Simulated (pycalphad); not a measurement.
Computed with pycalphad from the COST 507 light-alloy database (1999), at 1 atm. These are 1990s assessments: newer ones move some temperatures and phases. Phase fractions are per mole of atoms.

Question: Give the equilibrium state of Zn-1.06Mg (at.%) at 570 K.

Answer: 
```
T = 570.00 K, P = 101325 Pa, N = 1 mol of atoms
G = -26563 J/mol, H = 6900 J/mol, S = 58.71 J/(mol K)  (SER reference)
chemical potentials (J/mol): Zn -26282, Mg -52763
phase             fraction      x(Zn)      x(Mg)
HCP_ZN              0.9386     0.9988     0.0012
MG2ZN11             0.0614     0.8462     0.1538
```

Question: Give the equilibrium state of Zn-1.06Mg (at.%) at 670 K.

Answer: HCP_ZN, fraction 0.723, with 0.12 Mg at.%; LIQUID, fraction 0.277, with 3.5 Mg at.%.

Database names, with the compositions (at.%) that they take in these runs: MG2ZN11: Zn 85 Mg 15. HCP_ZN is hcp (Zn).
